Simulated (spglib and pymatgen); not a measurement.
```cif
data_Dy4K4O24Sr4W4
_chemical_formula_sum 'K4 Sr4 Dy4 W4 O24'
_space_group_name_H-M_alt 'F-43m'
_space_group_IT_number 216
_space_group_name_Hall 'F -4 2 3'
_cell_length_a 8.38070
_cell_length_b 8.38070
_cell_length_c 8.38070
_cell_angle_alpha 90.000
_cell_angle_beta 90.000
_cell_angle_gamma 90.000
loop_
_atom_site_label
_atom_site_type_symbol
_atom_site_symmetry_multiplicity
_atom_site_Wyckoff_symbol
_atom_site_fract_x
_atom_site_fract_y
_atom_site_fract_z
_atom_site_occupancy
K1 K 4 c 0.25000 0.25000 0.25000 1
Sr1 Sr 4 d 0.75000 0.75000 0.75000 1
Dy1 Dy 4 a 0.00000 0.00000 0.00000 1
W1 W 4 b 0.50000 0.50000 0.50000 1
O1 O 24 f 0.00000 0.00000 0.26695 1
```

Compute the powder pattern for Cu Kα radiation (λ = 1.54184 Å).

Simulated powder pattern, Cu Kα, λ = 1.54184 Å (kinematic, ideal powder, no thermal factors, no anomalous dispersion; the 30 strongest lines at most, above 1 %, up to 2θ = 90°):

```tsv
2θ (°)	d (Å)	I/Imax (%)	hkl
18.34	4.839	3.7	(111)
21.20	4.190	38	(200)
30.16	2.963	100	(220)
35.53	2.527	1.8	(311)
37.16	2.419	2.9	(222)
43.18	2.095	31	(400)
48.58	1.874	17	(420)
53.57	1.711	41	(422)
62.71	1.482	19	(440)
67.00	1.397	8.3	(442)+(600)
71.15	1.325	18	(620)
75.20	1.263	2.1	(622)
79.18	1.210	6.3	(444)
83.11	1.162	3.8	(640)
87.00	1.120	22	(642)
```

Structure: Materials Project mp-1521008, relaxed with DFT. Worked out with spglib and pymatgen to 0.01 Å.
